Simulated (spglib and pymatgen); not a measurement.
```cif
data_Ca2In8Ir2
_chemical_formula_sum 'Ca2 In8 Ir2'
_space_group_name_H-M_alt 'Pmma'
_space_group_IT_number 51
_space_group_name_Hall '-P 2a 2a'
_cell_length_a 8.72750
_cell_length_b 4.26815
_cell_length_c 7.49250
_cell_angle_alpha 90.000
_cell_angle_beta 90.000
_cell_angle_gamma 90.000
loop_
_space_group_symop_operation_xyz
  'x, y, z'
  '-x, -y, -z'
  '-x+1/2, -y, z'
  'x+1/2, y, -z'
  'x+1/2, -y, -z'
  '-x+1/2, y, z'
  '-x, y, -z'
  'x, -y, z'
loop_
_atom_site_label
_atom_site_type_symbol
_atom_site_symmetry_multiplicity
_atom_site_Wyckoff_symbol
_atom_site_fract_x
_atom_site_fract_y
_atom_site_fract_z
_atom_site_occupancy
Ca1 Ca 2 e 0.25000 0.00000 0.40158 1
In1 In 2 a 0.00000 0.00000 0.00000 1
In2 In 4 j 0.06494 0.50000 0.68597 1
In3 In 2 f 0.25000 0.50000 0.06730 1
Ir1 Ir 2 e 0.75000 0.00000 0.19389 1
```

Question: Compute the powder pattern for Fe Kα radiation (λ = 1.93735 Å).

Answer: Simulated powder pattern, Fe Kα, λ = 1.93735 Å (kinematic, ideal powder, no thermal factors, no anomalous dispersion; the 30 strongest lines at most, above 1 %, up to 2θ = 90°):

```csv
2θ (°),d (Å),I/Imax (%),hkl
14.86,7.492,60,(001)
19.62,5.685,89,(101)
29.77,3.771,6.4,(201)
30.28,3.709,16,(011)
32.97,3.413,20,(111)
37.02,3.051,14,(210)
40.09,2.826,57,(211)
42.39,2.680,76,(112)
45.64,2.497,7.1,(003)
47.59,2.401,21,(103)
48.34,2.366,100,(212)
49.87,2.298,13,(302)
50.07,2.289,78,(311)
52.71,2.182,21,(400)
53.09,2.168,30,(203)
53.41,2.156,17,(013)
53.99,2.134,47,(020)
55.08,2.095,12,(401)
58.00,1.998,12,(121)
59.82,1.943,8.8,(410)
60.16,1.933,7.1,(213)
69.47,1.700,8.5,(501)
74.79,1.595,12,(123)
75.91,1.575,18,(304)
76.56,1.564,7.9,(322)
78.83,1.526,14,(420)
79.13,1.521,20,(223)
80.78,1.495,8.6,(421)
81.53,1.484,20,(512)
86.49,1.414,21,(015)
```

The structure is the DFT-relaxed one (GGA, GGA+U or r2SCAN) of Materials Project entry mp-20838. By spglib and pymatgen, symprec 0.01 Å.
